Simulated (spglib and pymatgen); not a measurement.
# AlIn(CuS$_{2}$)$_{2}$ structure problem

AlIn(CuS2)2: tetragonal, a = 5.4744 Å, b = 5.4744 Å, c = 10.8414 Å, α = 90.00°, β = 90.00°, γ = 90.00°.

Problem. Compute d for (1 2 -1) and (101) and their interplanar angle.

Solution. d(1 2 -1) = 2.388 Å, d(101) = 4.887 Å, angle between normals 73.1°; both lie in the zone [1 -1 -1].

Problem. Compute d for (3 -2 1) and (3 -1 -2) and their interplanar angle.

Solution. d(3 -2 1) = 1.504 Å, d(3 -1 -2) = 1.649 Å, angle between normals 29.8°; both lie in the zone [593].

Problem. Compute d for (232) and (-1 -1 3) and their interplanar angle.

Solution. d(232) = 1.462 Å, d(-1 -1 3) = 2.642 Å, angle between normals 116.6°; both lie in the zone [11 -8 1].

Structure: Materials Project mp-1229077, relaxed with DFT. Worked out with spglib and pymatgen to 0.01 Å.
